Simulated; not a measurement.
# O on Ag(111): change of the work function

Wanted: Δφ(θ) for O/Ag(111), starting from the bridge site.

Calculated with an electronic-structure code; plane-wave DFT, PBE, built-in PAW, in the first sound run; inputs show where later runs differ.

## Step 1: Starting point

The cell holds 4 atoms: 4 Ag. Cell: a = 2.892 Å, b = 2.892 Å, c = 25.084 Å, α = 90.0°, β = 90.0°, γ = 60.0°. Vacuum lies along c.

As a file:

```cif
data_structure
_symmetry_space_group_name_H-M 'P 1'
_symmetry_Int_Tables_number 1
_cell_length_a 2.8921
_cell_length_b 2.8921
_cell_length_c 25.0841
_cell_angle_alpha 90.000
_cell_angle_beta 90.000
_cell_angle_gamma 60.000
_cell_volume 181.70
loop_
_atom_site_label
_atom_site_type_symbol
_atom_site_fract_x
_atom_site_fract_y
_atom_site_fract_z
_atom_site_occupancy
Ag1 Ag 0.00000 0.00000 0.35879 1
Ag2 Ag 0.33333 0.33333 0.45293 1
Ag3 Ag 0.66667 0.66667 0.54707 1
Ag4 Ag 0.00000 0.00000 0.64121 1
```

## Step 2: The clean slab

The bare slab comes first, as the zero from which every change is counted. The two lowest layers are held at bulk places and the upper ones relax. The dipole correction removes the false field that a one-sided slab makes across the periodic vacuum, so each face gets a flat vacuum level of its own.

input.yaml reads:

```yaml
crystal:
  lattice:
    - [2.8920667351, 0.0, 0.0]
    - [1.4460333675, 2.504603262, 0.0]
    - [0.0, 0.0, 25.084087803]
  atoms:
    - { symbol: Ag, position: [0.0, 0.0, 0.3587931947] }
    - { symbol: Ag, position: [0.3333333333, 0.3333333333, 0.4529310649] }
    - { symbol: Ag, position: [0.6666666667, 0.6666666667, 0.5470689351] }
    - { symbol: Ag, position: [0.0, 0.0, 0.6412068053] }
kpoints:
  mp_grid: { grid: [12, 12, 1] }
hamiltonian:
  xc: pbe
scf:
  occupations: { method: fermi_dirac, width: 0.1 }
  convergence: { dr2_threshold: 1.0e-08 }
efield:
  axis: 3
  dipole_correction: true
  ramp_position: 0.97
  ramp_width: 0.06
relax:
  f_tol: 0.02
  max_steps: 60
  constraints: [{ sites: [0, 1] }]
output:
  write_potential: true
  write_density: true
  volumetric_format: npy
```

Started as:

```sh
$ dft run input.yaml --threads 4 --pin off --max-ram 12288MiB --backend cpu --events-out ev --progress --plain --runs-dir out
```

Numbers of over 12 decimals in the logs are rounded to 6 here.

Log:

```text
Engine: dft, aarch64-unknown-linux-gnu
Pseudopotentials: kind: paw
Pseudopotential: Ag, paw, valence charge 19, recommended cutoff 420 eV (normal), Ag.paw
Functional definition: PBE
  parameter kappa = 0.804
  parameter beta = 0.066725
  exchange = pbe_x(kappa = kappa, mu = beta*pi^2/3)
  correlation = pbe_c(beta = beta)
Crystal: 4 atoms, lattice volume = 181.696 Å³
Basis set: ecut = 420 eV, 3551 PW (Γ), exchange–correlation on 40×40×360 points (8 copies of the dense FFT grid, shifted against one another)
Bands: 46, of which v1, the nominal top of the filled ones, is band 38 counted from 1 (37 counted from 0)
Symmetry: 6 space group operations
k-points: 19 of 144 (time reversal used)
Non-local potential: Ag, projectors of the file, l = 0: 3, l = 1: 2, l = 2: 2, l = 3: 1
PAW form: soft (Blöchl's): semilocal exchange-correlation on the pseudo side does not see the compensation charge
PAW one-centre angular grid: Ag, 590 points (default); XC on 64 Gauss nodes
Initial density: superposition of atomic densities (neutral atoms: chi_scale 0, normalization atom), corrected by the library's trained network
Initial wavefunctions: pseudopotential atomic-orbital guess
Functional: x = pbe(κ = 0.804, μ = 0.219515), c = pbe(β = 0.066725)
SCF iter   1: F=—  HF=-30361.536039 eV  |F-HF|=—  |Δ(HF+E_count)|=         —  Δρ=1.43e-3  dr2=2.13e-2  ethr=1.77e-3  p=0.000 e·Å  D=4.57e-14 V/Å  ΔV_dip=-0.00 eV  dr2_dipole=1.51e-9  V_vac-E_F(+/−)=4.39/4.39 eV  ⟨swp⟩=7.4  Hψ=3672  notcnv=0  defer=12
efield: sawtooth ramp at fractional position 0.9700 (set: `efield.ramp_position`, or a place that a band, a saddle search or an elastic batch's reference lends), width 0.0600; the density the first Hamiltonian is built on has a dipole p = 0.000 e·Å; the dipole correction subtracts the counter field D = 4.57e-14 V/Å, which shifts the + side's vacuum level by -0.00 eV against the − side's; the planar-averaged density in the ramp window peaks in size at 3.3e-6 e/Å³
preconditioner: auto → LDOS  [metal: Δε(μ)=0.132 eV  Ē_g=9.346 eV  σ=0.100 eV  W_gap=0.32  n_scr=18 (ndim 8)  ℏωp=18.3 eV  f_vac=0.583  D(μ)=0.82/eV (n_scr^D=6)  β→1.0]
SCF iter   2: F=—  HF=-30361.540494 eV  |F-HF|=—  |Δ(HF+E_count)|=   4.46e-3  Δρ=1.71e-3  dr2=1.09e-2  ethr=2.80e-5  p=-0.000 e·Å  D=-9.70e-6 V/Å  ΔV_dip=0.00 eV  dr2_dipole=2.60e-10  V_vac-E_F(+/−)=4.43/4.43 eV  ⟨swp⟩=2.2  Hψ=1740  notcnv=0  defer=25
SCF iter   3: F=—  HF=-30361.538916 eV  |F-HF|=—  |Δ(HF+E_count)|=   1.58e-3  Δρ=5.15e-4  dr2=3.95e-4  ethr=1.43e-5  p=-0.000 e·Å  D=-2.40e-6 V/Å  ΔV_dip=0.00 eV  dr2_dipole=6.36e-10  V_vac-E_F(+/−)=4.45/4.45 eV  ⟨swp⟩=2.0  Hψ=1312  notcnv=0  defer=25
SCF iter   4: F=—  HF=-30361.538833 eV  |F-HF|=—  |Δ(HF+E_count)|=   8.26e-5  Δρ=7.08e-5  dr2=1.22e-5  ethr=5.20e-7  p=-0.000 e·Å  D=-1.66e-6 V/Å  ΔV_dip=0.00 eV  dr2_dipole=2.09e-10  V_vac-E_F(+/−)=4.45/4.45 eV  ⟨swp⟩=3.2  Hψ=1672  notcnv=0  defer=25
SCF iter   5: F=—  HF=-30361.538818 eV  |F-HF|=—  |Δ(HF+E_count)|=   1.50e-5  Δρ=2.65e-5  dr2=1.77e-6  ethr=1.60e-8  p=-0.000 e·Å  D=-4.26e-8 V/Å  ΔV_dip=0.00 eV  dr2_dipole=2.43e-12  V_vac-E_F(+/−)=4.45/4.45 eV  ⟨swp⟩=2.6  Hψ=1527  notcnv=0  defer=25
SCF iter   6: F=—  HF=-30361.538866 eV  |F-HF|=—  |Δ(HF+E_count)|=   4.84e-5  Δρ=9.20e-6  dr2=1.40e-7  ethr=2.33e-9  p=0.000 e·Å  D=9.11e-8 V/Å  ΔV_dip=-0.00 eV  dr2_dipole=3.10e-13  V_vac-E_F(+/−)=4.46/4.46 eV  ⟨swp⟩=2.1  Hψ=1220  notcnv=0  defer=25
SCF iter   7: F=—  HF=-30361.538866 eV  |F-HF|=—  |Δ(HF+E_count)|=   3.56e-8  Δρ=3.14e-6  dr2=2.09e-8  ethr=1.84e-10  p=0.000 e·Å  D=3.63e-8 V/Å  ΔV_dip=-0.00 eV  dr2_dipole=4.86e-13  V_vac-E_F(+/−)=4.46/4.46 eV  ⟨swp⟩=2.4  Hψ=1593  notcnv=0  defer=25
SCF iter   8: F=-30361.538866 eV  HF=-30361.538866 eV  |F-HF|=2.70e-9  |Δ(HF+E_count)|=   5.37e-9  Δρ=6.78e-7  dr2=5.63e-10  ethr=1.32e-11  p=-0.000 e·Å  D=-3.59e-9 V/Å  ΔV_dip=0.00 eV  dr2_dipole=3.26e-14  V_vac-E_F(+/−)=4.46/4.46 eV  ⟨swp⟩=8.7  Hψ=5215  notcnv=0
SCF 1 converged in 8 iterations: F = -30361.538866 eV  dr2 = 5.63e-10
  greatest PAW one-centre occupation: 1.000 electrons in one spin orbital (limit 2), on the Ag atom at site 1 (counted from 0), in its partial waves of l = 0
relax step   1: F+E_penalty+E_count = -30361.53886649 eV  Δ(F+E_penalty+E_count) = +0.000e0 eV  max|allowed force component| = 1.394e-1 eV/Å  Δτ_max = 0.0000 Å  (8 SCF iters, accepted)
Initial density: handed on by an earlier stage of this run
Initial wavefunctions: those handed on with the density
iter 1 solved again at ethr=1.65e-5 eV; its pass at ethr=3.10e-3 eV (dr2=1.25e-2 eV) is discarded
SCF iter   1: F=—  HF=-30361.545693 eV  |F-HF|=—  |Δ(HF+E_count)|=         —  Δρ=2.56e-3  dr2=1.12e-2  ethr=1.65e-5  p=-0.000 e·Å  D=-2.39e-8 V/Å  ΔV_dip=0.00 eV  dr2_dipole=8.08e-5  V_vac-E_F(+/−)=4.45/4.45 eV  ⟨swp⟩=2.0  Hψ=3443  notcnv=0  defer=33
efield: sawtooth ramp at fractional position 0.9700 (set: `efield.ramp_position`, or a place that a band, a saddle search or an elastic batch's reference lends), width 0.0600; the density the first Hamiltonian is built on has a dipole p = -0.000 e·Å; the dipole correction subtracts the counter field D = -2.39e-8 V/Å, which shifts the + side's vacuum level by +0.00 eV against the − side's; the planar-averaged density in the ramp window peaks in size at 6.5e-7 e/Å³
preconditioner: auto → LDOS  [metal: Δε(μ)=0.209 eV  Ē_g=9.267 eV  σ=0.100 eV  W_gap=0.48  n_scr=18 (ndim 8)  ℏωp=18.3 eV  f_vac=0.579  D(μ)=0.92/eV (n_scr^D=6)  β→1.0]
SCF iter   2: F=—  HF=-30361.545710 eV  |F-HF|=—  |Δ(HF+E_count)|=   1.70e-5  Δρ=2.20e-3  dr2=1.62e-2  ethr=1.47e-5  p=0.001 e·Å  D=1.26e-3 V/Å  ΔV_dip=-0.03 eV  dr2_dipole=1.53e-3  V_vac-E_F(+/−)=4.40/4.43 eV  ⟨swp⟩=2.1  Hψ=1485  notcnv=0  defer=33
SCF iter   3: F=—  HF=-30361.542220 eV  |F-HF|=—  |Δ(HF+E_count)|=   3.49e-3  Δρ=4.16e-4  dr2=3.20e-4  ethr=1.47e-5  p=-0.002 e·Å  D=-1.87e-3 V/Å  ΔV_dip=0.05 eV  dr2_dipole=4.02e-5  V_vac-E_F(+/−)=4.49/4.44 eV  ⟨swp⟩=2.0  Hψ=1399  notcnv=0  defer=33
SCF iter   4: F=—  HF=-30361.542196 eV  |F-HF|=—  |Δ(HF+E_count)|=   2.40e-5  Δρ=2.30e-4  dr2=1.11e-4  ethr=4.21e-7  p=-0.001 e·Å  D=-1.01e-3 V/Å  ΔV_dip=0.03 eV  dr2_dipole=2.24e-7  V_vac-E_F(+/−)=4.47/4.44 eV  ⟨swp⟩=2.2  Hψ=1528  notcnv=0  defer=33
SCF iter   5: F=—  HF=-30361.542168 eV  |F-HF|=—  |Δ(HF+E_count)|=   2.84e-5  Δρ=3.25e-5  dr2=3.43e-6  ethr=1.46e-7  p=-0.001 e·Å  D=-1.14e-3 V/Å  ΔV_dip=0.03 eV  dr2_dipole=7.57e-7  V_vac-E_F(+/−)=4.47/4.44 eV  ⟨swp⟩=2.0  Hψ=1327  notcnv=0  defer=33
SCF iter   6: F=—  HF=-30361.542212 eV  |F-HF|=—  |Δ(HF+E_count)|=   4.44e-5  Δρ=1.26e-5  dr2=3.00e-7  ethr=4.51e-9  p=-0.001 e·Å  D=-1.17e-3 V/Å  ΔV_dip=0.03 eV  dr2_dipole=8.95e-9  V_vac-E_F(+/−)=4.47/4.44 eV  ⟨swp⟩=2.0  Hψ=1297  notcnv=0  defer=33
SCF iter   7: F=—  HF=-30361.542212 eV  |F-HF|=—  |Δ(HF+E_count)|=   9.42e-8  Δρ=3.85e-6  dr2=3.53e-8  ethr=3.94e-10  p=-0.001 e·Å  D=-1.17e-3 V/Å  ΔV_dip=0.03 eV  dr2_dipole=3.57e-12  V_vac-E_F(+/−)=4.47/4.44 eV  ⟨swp⟩=2.0  Hψ=1501  notcnv=0  defer=33
SCF iter   8: F=-30361.542212 eV  HF=-30361.542212 eV  |F-HF|=3.05e-9  |Δ(HF+E_count)|=   2.53e-8  Δρ=8.96e-7  dr2=1.20e-9  ethr=1.32e-11  p=-0.001 e·Å  D=-1.16e-3 V/Å  ΔV_dip=0.03 eV  dr2_dipole=2.29e-11  V_vac-E_F(+/−)=4.47/4.44 eV  ⟨swp⟩=9.0  Hψ=5321  notcnv=0
SCF 2 converged in 8 iterations: F = -30361.542212 eV  dr2 = 1.20e-9
relax step   2: F+E_penalty+E_count = -30361.54221216 eV  Δ(F+E_penalty+E_count) = -3.346e-3 eV  max|allowed force component| = 5.879e-2 eV/Å  Δτ_max = 0.1208 Å  (8 SCF iters, accepted)
SCF iter   1: F=—  HF=-30361.543977 eV  |F-HF|=—  |Δ(HF+E_count)|=         —  Δρ=9.71e-4  dr2=1.77e-3  ethr=2.01e-5  p=-0.001 e·Å  D=-1.16e-3 V/Å  ΔV_dip=0.03 eV  dr2_dipole=5.25e-5  V_vac-E_F(+/−)=4.48/4.45 eV  ⟨swp⟩=3.8  Hψ=2048  notcnv=0  defer=33
efield: sawtooth ramp at fractional position 0.9700 (set: `efield.ramp_position`, or a place that a band, a saddle search or an elastic batch's reference lends), width 0.0600; the density the first Hamiltonian is built on has a dipole p = -0.001 e·Å; the dipole correction subtracts the counter field D = -1.16e-3 V/Å, which shifts the + side's vacuum level by +0.03 eV against the − side's; the planar-averaged density in the ramp window peaks in size at 7.8e-7 e/Å³
preconditioner: auto → LDOS  [metal: Δε(μ)=0.206 eV  Ē_g=9.288 eV  σ=0.100 eV  W_gap=0.47  n_scr=18 (ndim 8)  ℏωp=18.3 eV  f_vac=0.581  D(μ)=0.89/eV (n_scr^D=6)  β→1.0]
SCF iter   2: F=—  HF=-30361.544031 eV  |F-HF|=—  |Δ(HF+E_count)|=   5.33e-5  Δρ=9.28e-4  dr2=2.53e-3  ethr=2.33e-6  p=-0.002 e·Å  D=-1.70e-3 V/Å  ΔV_dip=0.04 eV  dr2_dipole=3.84e-5  V_vac-E_F(+/−)=4.50/4.46 eV  ⟨swp⟩=2.7  Hψ=1897  notcnv=0  defer=33
SCF iter   3: F=—  HF=-30361.543457 eV  |F-HF|=—  |Δ(HF+E_count)|=   5.73e-4  Δρ=1.90e-4  dr2=6.10e-5  ethr=2.33e-6  p=-0.001 e·Å  D=-6.14e-4 V/Å  ΔV_dip=0.02 eV  dr2_dipole=4.87e-6  V_vac-E_F(+/−)=4.47/4.45 eV  ⟨swp⟩=2.0  Hψ=1396  notcnv=0  defer=33
SCF iter   4: F=—  HF=-30361.543444 eV  |F-HF|=—  |Δ(HF+E_count)|=   1.35e-5  Δρ=8.92e-5  dr2=1.40e-5  ethr=8.03e-8  p=-0.001 e·Å  D=-8.67e-4 V/Å  ΔV_dip=0.02 eV  dr2_dipole=8.57e-9  V_vac-E_F(+/−)=4.47/4.45 eV  ⟨swp⟩=2.5  Hψ=1546  notcnv=0  defer=33
SCF iter   5: F=—  HF=-30361.543441 eV  |F-HF|=—  |Δ(HF+E_count)|=   2.96e-6  Δρ=1.46e-5  dr2=9.74e-7  ethr=1.84e-8  p=-0.001 e·Å  D=-8.27e-4 V/Å  ΔV_dip=0.02 eV  dr2_dipole=2.55e-7  V_vac-E_F(+/−)=4.47/4.45 eV  ⟨swp⟩=2.0  Hψ=1332  notcnv=0  defer=33
SCF iter   6: F=—  HF=-30361.543462 eV  |F-HF|=—  |Δ(HF+E_count)|=   2.13e-5  Δρ=4.76e-6  dr2=6.36e-8  ethr=1.28e-9  p=-0.001 e·Å  D=-8.00e-4 V/Å  ΔV_dip=0.02 eV  dr2_dipole=9.83e-9  V_vac-E_F(+/−)=4.47/4.45 eV  ⟨swp⟩=2.0  Hψ=1200  notcnv=0  defer=33
SCF iter   7: F=—  HF=-30361.543462 eV  |F-HF|=—  |Δ(HF+E_count)|=   2.79e-8  Δρ=1.89e-6  dr2=1.05e-8  ethr=1.32e-11  p=-0.001 e·Å  D=-7.97e-4 V/Å  ΔV_dip=0.02 eV  dr2_dipole=1.56e-11  V_vac-E_F(+/−)=4.47/4.45 eV  ⟨swp⟩=9.1  Hψ=5612  notcnv=0
SCF iter   8: F=-30361.543462 eV  HF=-30361.543462 eV  |F-HF|=1.14e-9  |Δ(HF+E_count)|=   4.16e-9  Δρ=4.66e-7  dr2=2.72e-10  ethr=1.32e-11  p=-0.001 e·Å  D=-7.96e-4 V/Å  ΔV_dip=0.02 eV  dr2_dipole=1.28e-13  V_vac-E_F(+/−)=4.47/4.45 eV  ⟨swp⟩=8.2  Hψ=5047  notcnv=0
SCF 3 converged in 8 iterations: F = -30361.543462 eV  dr2 = 2.72e-10
relax step   3: F+E_penalty+E_count = -30361.54346218 eV  Δ(F+E_penalty+E_count) = -1.250e-3 eV  max|allowed force component| = 3.526e-3 eV/Å  Δτ_max = 0.0437 Å  (8 SCF iters, accepted)
NSCF: frozen V_eff on 19 k-points
the band table was solved once a step of the walk had ended and its energy, with any forces and stress, was formed, with the checks that follow a solve (4634 applications of the Hamiltonian). They found nothing against the state; the energy, forces and stress were not computed again (output.eigenvalues in the input reference)
SCF converged after 8 iterations
Free energy (F): -30361.543462 eV
Harris-Foulkes:  -30361.543462 eV  (|F-HF|=1.14e-9)
Internal energy: -30361.511446 eV  (E = F + TS)
E sigma→0 (E₀):  -30361.527454 eV
Entropy (-TS):   -0.032016 eV (-8.004 meV/atom)
Fermi energy:    3.774940 eV
Dipole field:    D = -0.000797 V/Å  (p = -0.000800 e·Å, saw-weighted, corrected)
Work function:   Φ+ = 4.4694 eV   Φ− = 4.4494 eV
Levels:          The Fermi level and band energies are counted from a zero that moves with the ramp; work functions are not
--- Per-component energies (eV) ---
  E_band       = -1960.547772
  E_kinetic    = 2109.099074
  E_local      = -128020.276721  (includes V_loc(G=0)·N_el)
  E_nonlocal   = 320.756909
  E_hartree    = 63107.808712
  E_xc         = -738.272181
  E_vxc        = -937.843934  (∫ρ·V_xc dr)
  E_paw        = -15609.056264  (= ΣΔE_a)
  E_vpaw       = -1647.903651  (= ΣTr[D̂ρ^β])
  E_aug_tail   = 0.001306  (compensation charges beyond the density's cutoff)
  E_efield     = 0.000000  (sawtooth field / dipole correction)
  E_vefield    = 0.001582  (∫n·V_field dr)
  E_ewald      = 48468.427718
  E_smearing   = -0.032016  (= −TS)
  E_closure    = -0.000000  (closes the sum)
  Σ components = -30361.543462   (vs F -30361.543462, Δ=0.00e0)
--- Forces (eV/Å), atoms counted from 1 ---
  atom   1  Ag    -0.00000000     0.00000000    -0.13252267
  atom   2  Ag     0.00000000    -0.00000000     0.12981901
  atom   3  Ag    -0.00000000    -0.00000000     0.00352623
  atom   4  Ag    -0.00000000     0.00000000    -0.00082127
  max |Σ_I F_I| component: 1.31e-6 eV/Å
--- Band table (eV; the first three rows and the last of 19) ---
  k-point 0: bands = [... 34 lower, 0.3804, 0.4880, 0.4880, 0.7234, 0.7234, 2.7357, 3.9494, 7.7601, ... 4 higher]
  k-point 1: bands = [... 34 lower, 0.3192, 0.4035, 0.4876, 0.7293, 1.0045, 3.0032, 4.3438, 7.8970, ... 4 higher]
  k-point 2: bands = [... 34 lower, 0.1786, 0.4121, 0.4831, 0.7430, 1.5725, 3.6517, 5.3129, 8.3086, ... 4 higher]
  k-point 18: bands = [... 34 lower, 0.6631, 0.6714, 7.1502, 7.3285, 7.3357, 8.0731, 8.0825, 8.4313, ... 4 higher]
--- Relaxed structure (3 steps of the walk, 3 accepted, 0 SCFs on fresh bases) ---
  F+E_penalty+E_count = -30361.54346218 eV   max|allowed force component| = 3.526e-3 eV/Å
  atoms:
    - { symbol: Ag, position: [0.0, 0.0, 0.3587931947] }
    - { symbol: Ag, position: [0.333333, 0.333333, 0.452931] }
    - { symbol: Ag, position: [0.666667, 0.666667, 0.548158] }
    - { symbol: Ag, position: [2.5445411143007138e-18, -1.1400014308197316e-18, 0.644283] }
```

Elapsed: 11 s, on 4 threads of Arm Neoverse V1, shared host; peak memory 0.51 GiB; 44 s of CPU time.

Relaxation path:

| step | energy less that of the first step (eV) | largest force component (eV/Å) |
| --- | --- | --- |
| 1 | 0.0000 | 0.1394 |
| 2 | -0.0033 | 0.0588 |
| 3 | -0.0046 | 0.0035 |

The run keeps the 6 symmetry operations that it works with, so distortions that break them were not tested.

The atoms that moved most (Å):

| atom | dx | dy | dz | length |
| --- | --- | --- | --- | --- |
| Ag4 | 0.000 | 0.000 | 0.077 | 0.077 |
| Ag3 | 0.000 | 0.000 | 0.027 | 0.027 |

The relaxed structure:

```xyz
4
Lattice="2.8921 0.0000 0.0000 1.4460 2.5046 0.0000 0.0000 0.0000 25.0841" Properties=species:S:1:pos:R:3
Ag    0.0000    0.0000    9.0000
Ag    1.4460    0.8349   11.3614
Ag    2.8921    1.6697   13.7500
Ag    0.0000    0.0000   16.1612
```

Numbers from this step:

| Quantity | Value |
| --- | --- |
| energy at zero smearing | -30361.5275 eV |
| work function, upper face | 4.469 eV |
| dipole along the normal | -8.00e-4 e·Å |

Running mean over 2.361 Å of the planar mean; the ramp of the sawtooth is left out. Electron's electrostatic potential energy less the Fermi level against z:

z (Å), electron's electrostatic potential energy less the Fermi level (eV) and a bar from the least value:
```
      3.5       4.45 ##############################
      4.0       4.45 ##############################
      4.5       4.45 ##############################
      5.0       4.44 ##############################
      5.5       4.43 ##############################
      6.0       4.38 ##############################
      6.5       4.19 #############################
      7.0       3.48 ###########################
      7.5       1.20 #####################
      8.0      -2.25 ###########
      8.5      -4.95 ###
      9.0      -5.85 #
      9.5      -6.00 
     10.0      -6.03 
     10.5      -6.04 
     11.0      -6.05 
     11.5      -6.03 
     12.0      -5.92 
     12.5      -5.85 #
     13.0      -5.89 
     13.5      -5.99 
     14.0      -5.97 
     14.5      -5.78 #
     15.0      -5.68 #
     15.5      -5.78 #
     16.0      -5.86 #
     16.5      -5.38 ##
     17.0      -3.28 ########
     17.5       0.15 ##################
     18.0       2.97 ##########################
     18.5       4.08 #############################
     19.0       4.36 ##############################
     19.5       4.44 ##############################
     20.0       4.46 ##############################
     20.5       4.47 ##############################
     21.0       4.47 ##############################
     21.5       4.47 ##############################
     22.0       4.47 ##############################
```

The relaxation took 3 steps and lowered the energy by 0.0046 eV; the largest force on the free atoms ends at 0.0035 eV/Å.

The work function of the upper face is 4.47 eV.

(Part 1 of 4 ends here.)

[Logs are printed without paths, hosts, clocks, repeated set-up lines and the standing remarks that a program may print on its own settings, such as how far it seeks lower states.]

[Hosts, paths, dates, database ids (printed as entryN), source tags and the programs' standing remarks are cut or masked in the printed files.]

[Maps of the electrostatic potential energy from the program leave out the sawtooth potential of an applied field or a dipole correction, so their vacuum need not be flat; planar profiles and work functions include it.]
